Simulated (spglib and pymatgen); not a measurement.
Total pair distribution g(r) of the ideal crystal, all pairs weighted alike, broadened by a Gaussian of σ = 0.08 Å:

```tsv
r (Å)	g(r)
2.1	0.00
2.2	0.05
2.3	0.56
2.4	1.63
2.5	2.14
2.6	1.77
2.7	1.58
2.8	2.34
2.9	1.34
3.0	0.23
3.1	0.01
3.2	0.07
3.3	0.33
3.4	0.69
3.5	1.63
3.6	2.14
3.7	1.20
3.8	1.32
3.9	1.77
4.0	1.40
4.1	1.03
4.2	0.57
4.3	0.32
4.4	0.64
4.5	0.88
4.6	0.61
4.7	1.02
4.8	1.28
4.9	1.18
5.0	1.41
5.1	1.11
5.2	0.92
5.3	1.11
5.4	0.58
5.5	0.33
5.6	0.55
5.7	0.56
5.8	1.01
5.9	1.23
6.0	0.85
```

Q: To which candidate does the pair distribution belong?
A) NaScCl4, Pbcn (No. 60), a = 6.2048 Å, b = 15.5050 Å, c = 6.3751 Å, α = β = γ = 90.00°
B) Na3ScF6, P2₁/c (No. 14), a = 5.5181 Å, b = 5.7812 Å, c = 9.6395 Å, α = γ = 90.00°, β = 123.76°
C) Na3HoCl6, P2₁/c (No. 14), a = 6.8051 Å, b = 7.2349 Å, c = 12.0780 Å, α = γ = 90.00°, β = 123.44°

A: A, NaScCl4, Pbcn (No. 60), a = 6.2048 Å, b = 15.5050 Å, c = 6.3751 Å, α = β = γ = 90.00°

Other candidates: Na3ScF6, DFT-relaxed, Materials Project mp-4185; Na3HoCl6, DFT-relaxed, Materials Project mp-29836.

The structure is the DFT-relaxed one (GGA, GGA+U or r2SCAN) of Materials Project entry mp-29432. (spglib and pymatgen; tolerance 0.01 Å.)
